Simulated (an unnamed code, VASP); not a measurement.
# Cross-check of Ta2NCl2 (Ta2NCl2 MXene monolayer) between VASP and the unnamed code, part 2 of 2

Wanted: the spread between two codes on one cell, functional and k mesh. Of the first pair: The structure shown is the start of the unnamed-code relaxation below; VASP solves that cell, so the two are compared at the walk's first step.

VASP 6.6.1 and the unnamed code.

So far: The structure; the unnamed code: relaxation, PBE with D3(BJ).

**3. VASP: single point, PBE with D3(BJ), start cell, pair 1**

Level of this step: PBE with D3(BJ), zero-moment start; plane waves and PAW (Cl, Ta_pv, N) (VASP).

The same cell, functional, mesh and smearing now go to VASP, with its own data sets.

Lines of VASP's logs that name or quote its potential files are left out.

INCAR

```
SYSTEM = Ta2NCl2
PREC = Accurate
ENCUT = 520
EDIFF = 1E-06
NELM = 200
ISMEAR = -1
SIGMA = 0.05
LREAL = .FALSE.
ALGO = Normal
GGA = PE
IVDW = 12
NBANDS = 29
ISPIN = 2
MAGMOM = -0 -0 0 0 0
LASPH = .TRUE.
LMAXMIX = 4
LORBIT = 11
LWAVE = .FALSE.
LCHARG = .FALSE.
ISIF = 2
LDIPOL = .TRUE.
IDIPOL = 3
DIPOL = 0.5 0.5 0.5
LVHAR = .TRUE.
GGA_COMPAT = .FALSE.
NELMDL = -8
KPAR = 2
```

POSCAR

```
Ta2NCl2
1.0
    3.1545800000      0.0000000000      0.0000000000
   -1.5772900000      2.7319460000      0.0000000000
    0.0000000000      0.0000000000     43.1589500000
Cl Ta N
2 2 1
Direct
    0.3333334553      0.6666669107      0.4298065639
    0.6666667277      0.3333334553      0.5701934361
    0.6666667277      0.3333334553      0.4711597942
    0.3333334553      0.6666669107      0.5288402058
    0.0000000000      0.0000000000      0.5000000000
```

KPOINTS

```
Automatic mesh
0
Gamma
12 12 1
0 0 0
```

The projector-augmented-wave data sets are Cl, Ta_pv and N (PBE family, release 64).

Run with:

```bash
$ mpirun -np 2 vasp_std
```

Numbers of over 12 decimals in the logs are rounded to 6 here.

The program printed:

```text
[banner, memory and clock lines left out]
running    2 mpi-ranks, on    1 nodes
 distrk:  each k-point on    1 cores,    2 groups
 distr:  one band on    1 cores,    1 groups

 POSCAR found type information on POSCAR ClTaN
 POSCAR found :  3 types and       5 ions
 LDA part: xc-table for (Slater+PW92), standard interpolation
 POSCAR, INCAR and KPOINTS ok, starting setup
 FFT: planning ... GRIDC
 FFT: planning ... GRID_SOFT
 FFT: planning ... GRID
 WAVECAR not read
 entering main loop
       N       E                     dE             d eps       ncg     rms          rms(c)
DAV:   1     0.331861923678E+03    0.33186E+03   -0.18768E+04  2764   0.107E+03
DAV:   2     0.523471374881E-01   -0.33181E+03   -0.32331E+03  3119   0.245E+02
DAV:   3    -0.422236399135E+02   -0.42276E+02   -0.41766E+02  2856   0.850E+01
DAV:   4    -0.434568640397E+02   -0.12332E+01   -0.12138E+01  2872   0.163E+01
DAV:   5    -0.434873370752E+02   -0.30473E-01   -0.30313E-01  2896   0.248E+00
DAV:   6    -0.434882243463E+02   -0.88727E-03   -0.88612E-03  2934   0.458E-01
DAV:   7    -0.434882577516E+02   -0.33405E-04   -0.33391E-04  2961   0.870E-02
DAV:   8    -0.434882591728E+02   -0.14212E-05   -0.14212E-05  2918   0.189E-02    0.289E+01
DAV:   9    -0.395486368658E+02    0.39396E+01   -0.19408E+01  2798   0.247E+01    0.135E+01
DAV:  10    -0.393083275475E+02    0.24031E+00   -0.17832E+00  2798   0.922E+00    0.622E+00
DAV:  11    -0.392636429521E+02    0.44685E-01   -0.46987E-01  2693   0.403E+00    0.104E+00
DAV:  12    -0.392545057412E+02    0.91372E-02   -0.61076E-02  2915   0.125E+00    0.703E-01
DAV:  13    -0.392537649191E+02    0.74082E-03   -0.62530E-03  2840   0.488E-01    0.402E-01
DAV:  14    -0.392523456394E+02    0.14193E-02   -0.57984E-03  2961   0.446E-01    0.115E-01
[...]
DAV:  22    -0.392527604364E+02   -0.35204E-04   -0.12752E-06  2137   0.327E-03    0.416E-03
DAV:  23    -0.392527846143E+02   -0.24178E-04   -0.45414E-07  1996   0.222E-03    0.135E-03
DAV:  24    -0.392528071577E+02   -0.22543E-04   -0.49632E-07  1990   0.151E-03    0.144E-03
DAV:  25    -0.392528162741E+02   -0.91163E-05   -0.17951E-07  1974   0.872E-04    0.109E-03
DAV:  26    -0.392528220672E+02   -0.57931E-05   -0.11074E-07  1806   0.101E-03    0.402E-04
DAV:  27    -0.392528241400E+02   -0.20729E-05   -0.27601E-08  1588   0.603E-04    0.604E-04
DAV:  28    -0.392528253707E+02   -0.12307E-05   -0.26866E-08  1606   0.411E-04    0.248E-04
DAV:  29    -0.392528257516E+02   -0.38089E-06   -0.93341E-09  1537   0.345E-04
   1 F= -.40876604E+02 E0= -.40862995E+02  d E =-.272190E-01  mag=     0.0000
```

OUTCAR, selected parts (step 3):

```text
ion  position               nearest neighbor table
   1  0.333  0.667  0.430-   3 2.55   3 2.55   3 2.55
   2  0.667  0.333  0.570-   4 2.55   4 2.55   4 2.55
   3  0.667  0.333  0.471-   5 2.21   5 2.21   5 2.21   1 2.55   1 2.55   1 2.55   4 3.08   4 3.08
                             4 3.08
   4  0.333  0.667  0.529-   5 2.21   5 2.21   5 2.21   2 2.55   2 2.55   2 2.55   3 3.08   3 3.08
                             3 3.08
   5  0.000  0.000  0.500-   3 2.21   4 2.21   4 2.21   3 2.21   3 2.21   4 2.21

  LATTYP: Found a hexagonal cell.
 ALAT       =     3.1545800000
 C/A-ratio  =    13.6813617027

 Subroutine GETGRP returns: Found 12 space group operations
 (whereof 12 operations were pure point group operations)

The static configuration has the point symmetry D_3d.

 Found     19 irreducible k-points:

   k-points           NKPTS =     19   k-points in BZ     NKDIM =     19   number of bands    NBANDS=     29

   dimension x,y,z NGX =    24 NGY =   24 NGZ =  324
   dimension x,y,z NGXF=    48 NGYF=   48 NGZF=  648

   ENCUT  =  520.0 eV  38.22 Ry    6.18 a.u.   5.87  5.87 80.25*2*pi/ulx,y,z

   NELECT =      41.0000    total number of electrons

 k-points in reciprocal lattice and weights: Automatic mesh
   0.00000000  0.00000000  0.00000000       0.007
   0.08333333 -0.00000000  0.00000000       0.042
   0.16666667  0.00000000  0.00000000       0.042
   0.25000000  0.00000000  0.00000000       0.042
   0.33333333 -0.00000000  0.00000000       0.042
   0.41666667 -0.00000000  0.00000000       0.042
   0.50000000  0.00000000  0.00000000       0.021
   0.08333333  0.08333333  0.00000000       0.042
   0.16666667  0.08333333  0.00000000       0.083
[...]
0.33333333  0.25000000  0.00000000       0.083
   0.33333333  0.33333333  0.00000000       0.014

 dipolmoment           0.000000      0.000000      0.000000 electrons x Angstroem

 average (electrostatic) potential at core
       1 -99.4771       2 -99.4771       3 -45.4154       4 -45.4154       5 -72.1336

 E-fermi :  -1.1165

 spin component 1
 k-point     1 :       0.0000    0.0000    0.0000
  band No.  band energies     occupation
    ...
     17      -5.1126      1.00000
     18      -5.1126      1.00000
     19      -3.2895      1.00000
     20      -2.4564      1.00000
     21      -2.4564      1.00000
     22      -1.0550      0.22610
     23      -0.3564      0.00000
     24      -0.3564      0.00000
     25      -0.2871      0.00000
     26      -0.2871      0.00000
    ...

 k-point     2 :       0.0833   -0.0000    0.0000
  band No.  band energies     occupation
    ...
     17      -5.6463      1.00000
     18      -5.2685      1.00000
     19      -3.2099      1.00000
     20      -2.6930      1.00000
     21      -2.2701      1.00000
     22      -0.9649      0.04600
     23      -0.6290      0.00006
     24      -0.3516      0.00000
     25      -0.0712      0.00000
     26       0.0096      0.00000
    ...

 k-point     3 :       0.1667    0.0000    0.0000
  band No.  band energies     occupation
    ...
     17      -5.9627      1.00000
     18      -5.5761      1.00000
     19      -3.6336      1.00000
     20      -2.5499      1.00000
     21      -1.7715      1.00000
     22      -1.0667      0.26964
     23      -0.7838      0.00129
     24      -0.2124      0.00000
     25       0.3815      0.00000
     26       0.8665      0.00000
    ...

 k-point     4 :       0.2500    0.0000    0.0000
  band No.  band energies     occupation
    ...
     17      -6.1873      1.00000
     18      -5.8272      1.00000
     19      -4.3360      1.00000
     20      -1.9506      1.00000
     21      -1.2227      0.89318
     22      -1.0385      0.17366
     23      -0.6672      0.00013
     24       0.1189      0.00000
     25       0.8668      0.00000
     26       1.2072      0.00000
    ...

 k-point     5 :       0.3333   -0.0000    0.0000
  band No.  band energies     occupation
    ...
     17      -6.3759      1.00000
     18      -5.9663      1.00000
     19      -4.9126      1.00000
     20      -1.4142      0.99741
     21      -1.1510      0.66612
     22      -0.1966      0.00000
     23      -0.1581      0.00000
     24       0.6819      0.00000
     25       1.2316      0.00000
     26       1.6164      0.00000
    ...

 k-point     6 :       0.4167   -0.0000    0.0000
  band No.  band energies     occupation
    ...
     16      -7.1243      1.00000
     17      -6.5036      1.00000
     18      -6.0158      1.00000
     19      -5.2839      1.00000
     20      -1.5760      0.99990
     21      -0.1845      0.00000
     22       0.5583      0.00000
     23       0.6044      0.00000
     24       1.1263      0.00000
     25       1.6537      0.00000
    ...

 Edisp (eV)   -1.62378

  Total      -1.78678    -1.78678     1.33449     0.00000     0.00000    -0.00000
  in kB      -7.69655    -7.69655     5.74832     0.00000     0.00000    -0.00000
  external pressure =       -3.21 kB  Pullay stress =        0.00 kB

  energy-cutoff  :      520.00
  volume of cell :      371.95
      direct lattice vectors                 reciprocal lattice vectors
     3.154580000  0.000000000  0.000000000     0.316999410  0.183019723  0.000000000
    -1.577290000  2.731946000  0.000000000     0.000000000  0.366039446  0.000000000
     0.000000000  0.000000000 43.158950000     0.000000000  0.000000000  0.023170165

 POSITION                                       TOTAL-FORCE (eV/Angst)
 -----------------------------------------------------------------------------------
     -0.00000      1.82130     18.55000         0.000000     -0.000000     -0.388542
      1.57729      0.91065     24.60895        -0.000000      0.000000      0.388542
      1.57729      0.91065     20.33476         0.000000     -0.000000      0.389710
     -0.00000      1.82130     22.82419        -0.000000     -0.000000     -0.389710
      0.00000      0.00000     21.57947         0.000000     -0.000000      0.000000
 -----------------------------------------------------------------------------------
    total drift:                                0.000000     -0.001144      0.000000

  FREE ENERGIE OF THE ION-ELECTRON SYSTEM (eV)
  ---------------------------------------------------
  free  energy   TOTEN  =       -40.8766041177 eV

  energy  without entropy=      -40.8493850985  energy(sigma->0) =      -40.86299461

 vacuum level on the upper side and lower side of the slab         2.314         2.314

 total charge
# of ion       s       p       d       tot
------------------------------------------
    1        1.607   3.526   0.000   5.133
    2        1.607   3.526   0.000   5.133
    3        0.247   6.163   2.456   8.867
    4        0.247   6.163   2.456   8.867
    5        1.224   2.504   0.000   3.728
--------------------------------------------------
tot          4.933  21.882   4.913  31.727

 magnetization (x)
# of ion       s       p       d       tot
------------------------------------------
    1       -0.000  -0.000   0.000  -0.000
    2       -0.000  -0.000   0.000  -0.000
    3        0.000   0.000   0.000   0.000
    4        0.000   0.000   0.000   0.000
    5       -0.000   0.000   0.000  -0.000
--------------------------------------------------
tot          0.000   0.000   0.000   0.000

[... 4 further parts left out ...]
```

This run allows spin, but its moments start at zero, where symmetry between the spins tends to hold them. Its electron count is odd, so without a moment it is a metal by construction.

**4. Side by side**

Known differences besides the potentials themselves: the unnamed code cuts the interaction across the vacuum, VASP repeats the sheet with a dipole correction (LDIPOL); the data sets hold 45 valence electrons in the unnamed code (on its default PAW (the set named soft_2) files) and 41 in VASP; the cutoff is 420 eV in the unnamed code and 520 eV in VASP. Total energies have different zeros and are not compared.

Forces (eV/Å; atoms numbered as in POSCAR):

| atom | unnamed code x, y, z | VASP x, y, z |
| --- | --- | --- |
| Cl1 | 0.000, 0.000, -0.361 | 0.000, 0.000, -0.389 |
| Cl2 | 0.000, 0.000, 0.361 | 0.000, 0.000, 0.389 |
| Ta3 | 0.000, 0.000, 0.395 | 0.000, 0.000, 0.390 |
| Ta4 | 0.000, 0.000, -0.395 | 0.000, 0.000, -0.390 |
| N5 | 0.000, 0.000, 0.000 | 0.000, 0.000, 0.000 |

The forces differ by 10 meV/Å r.m.s., which is 5.1 % of the r.m.s. force of 0.201 eV/Å (both taken over all components). Moments aren't recorded for both runs of this pair, so they may hold unlike magnetic states. Where the cell holds vacuum, a pressure given here is an average over it and none of the material.

**5. The unnamed code: relaxation, PBE with D3(BJ)**

This run makes the geometry at which the two programs are then compared.

The structure compared here is the end of the unnamed-code relaxation.

This is the run of step 2 again, met here at its other cell.

**6. VASP: single point, PBE with D3(BJ), relaxed cell, pair 2**

The same cell, functional, mesh and smearing now go to VASP, with its own data sets.

INCAR is that of step 3.

POSCAR

```
Ta2NCl2
1.0
    3.0450952807      0.0000000000      0.0000000000
   -1.5225476403      2.6371298700      0.0000000000
    0.0000000000      0.0000000000     43.1589502280
Cl Ta N
2 2 1
Direct
    0.3333333333      0.6666666667      0.4257697354
    0.6666666667      0.3333333333      0.5742302646
    0.6666666667      0.3333333333      0.4685719284
    0.3333333333      0.6666666667      0.5314280716
    0.0000000000      0.0000000000      0.5000000000
```

KPOINTS is that of step 3.

Run with:

```bash
$ mpirun -np 2 vasp_std
```

The program printed:

```text
[... set-up lines as in an earlier step ...]
 entering main loop
       N       E                     dE             d eps       ncg     rms          rms(c)
DAV:   1     0.342228147268E+03    0.34223E+03   -0.18895E+04  2724   0.108E+03
DAV:   2    -0.437469520650E+00   -0.34267E+03   -0.33381E+03  3108   0.253E+02
DAV:   3    -0.422131932344E+02   -0.41776E+02   -0.41246E+02  2827   0.862E+01
DAV:   4    -0.434330708465E+02   -0.12199E+01   -0.12055E+01  2914   0.163E+01
[...]
DAV:  26    -0.393305506092E+02   -0.54875E-05   -0.10388E-07  1817   0.115E-03    0.708E-04
DAV:  27    -0.393305530832E+02   -0.24740E-05   -0.30843E-08  1626   0.661E-04    0.493E-04
DAV:  28    -0.393305537206E+02   -0.63734E-06   -0.11522E-08  1552   0.452E-04
   1 F= -.41016571E+02 E0= -.41008608E+02  d E =-.159256E-01  mag=     0.0000
```

Parts of OUTCAR (step 6):

```text
 Edisp (eV)   -1.68602

  Total       0.07999     0.07999     0.15398     0.00000     0.00000    -0.00000
  in kB       0.36976     0.36976     0.71181     0.00000     0.00000    -0.00000
  external pressure =        0.48 kB  Pullay stress =        0.00 kB

 POSITION                                       TOTAL-FORCE (eV/Angst)
 -----------------------------------------------------------------------------------
     -0.00000      1.75809     18.37577        -0.000000      0.000000     -0.023921
      1.52255      0.87904     24.78318         0.000000     -0.000000      0.023921
      1.52255      0.87904     20.22307         0.000000      0.000000     -0.019647
     -0.00000      1.75809     22.93588         0.000000     -0.000000      0.019647
      0.00000      0.00000     21.57948         0.000000      0.000000      0.000000
 -----------------------------------------------------------------------------------
    total drift:                                0.000000      0.000000     -0.000000

  FREE ENERGIE OF THE ION-ELECTRON SYSTEM (eV)
  ---------------------------------------------------
  free  energy   TOTEN  =       -41.0165706687 eV

  energy  without entropy=      -41.0006450623  energy(sigma->0) =      -41.00860787

 magnetization (x)
# of ion       s       p       d       tot
------------------------------------------
    1       -0.000  -0.000   0.000  -0.000
    2       -0.000  -0.000   0.000  -0.000
    3        0.000  -0.000   0.000   0.000
    4        0.000  -0.000   0.000   0.000
    5       -0.000  -0.000   0.000  -0.000
--------------------------------------------------
tot         -0.000  -0.000   0.000  -0.000

[... 1 part as in an earlier step ...]

[... 2 further parts left out ...]
[key lines of the parts left out:]
E-fermi :  -1.1078
```

**7. Comparison**

What differs besides the data sets and the points named for the pairs above, as far as they apply: the data sets hold 45 valence electrons in the unnamed code (on its default PAW (the set named soft_2) files) and 41 in VASP. Total energies have different zeros and are not compared.

The largest component of a force difference here is 23 meV/Å. Where the cell holds vacuum, a pressure given here is an average over it and none of the material.

**8. What came out**

```json
{
 "r.m.s. force difference (single point, PBE with D3(BJ), start cell, pair 1)": "5.1 % of the r.m.s. force",
 "r.m.s. force difference (single point, PBE with D3(BJ), relaxed cell, pair 2)": "11 meV/Å"
}
```

**Reading.** The r.m.s. force difference is 5.1 % of the r.m.s. force (single point, PBE with D3(BJ), start cell, pair 1), beyond the 3 % picked in this series as the mark of a large difference. The data sets hold unlike numbers of valence electrons (45 in the unnamed code and 41 in VASP), so part of the differences may come from the potentials. How closely two codes agree says nothing of how well the functional describes the real material.

[Lines on the potential files, build, host, timing and source positions are cut from VASP's logs without a mark.]

[Logs are printed without paths, hosts, clocks, repeated set-up lines and the standing remarks that a program may print on its own settings, such as how far it seeks lower states.]

[Hosts, paths, dates, database ids (printed as entryN), source tags and the programs' standing remarks are cut or masked in the printed files.]

[VASP runs that did not converge can be left out without a line of their own.]
